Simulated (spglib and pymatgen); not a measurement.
**La(AsRh)$_{2}$ structure problem**

A powder of La(AsRh)2 is tetragonal.

Simulated powder pattern, Fe Kα, λ = 1.93735 Å (kinematic, ideal powder, no thermal factors, no anomalous dispersion; the 18 strongest lines at most, above 1 %, up to 2θ = 90°):

| 2θ (°) | I/Imax (%) |
|---|---|
| 22.64 | 4.1 |
| 36.74 | 14 |
| 38.55 | 5.3 |
| 43.34 | 72 |
| 43.59 | 100 |
| 46.23 | 4.1 |
| 52.94 | 73 |
| 53.67 | 1.7 |
| 58.29 | 1.2 |
| 60.46 | 21 |
| 65.23 | 20 |
| 70.73 | 35 |
| 72.88 | 4.4 |
| 78.15 | 24 |
| 78.75 | 1.2 |
| 83.82 | 17 |
| 88.76 | 19 |
| 89.61 | 2.7 |

Task: Index the lines and give the lattice centring and cell parameters.

Result: Centring P, a = 4.347 Å, b = 4.347 Å, c = 9.869 Å, α = 90.00°, β = 90.00°, γ = 90.00°. Lines: 22.64° (002), 36.74° (110), 38.55° (111), 43.34° (103), 43.59° (112), 46.23° (004), 52.94° (200), 53.67° (104), 58.29° (202), 60.46° (114), 65.23° (105), 70.73° (213), 72.88° (204), 78.15° (220), 78.75° (214), 83.82° (116), 88.76° (215), 89.61° (310). The structure behind the pattern has space group P4/nmm, origin choice 1 (No. 129); the lines alone need not fix it.

Coordinates from mp-1079347 of the Materials Project (computed, not measured). (spglib and pymatgen; tolerance 0.01 Å.)
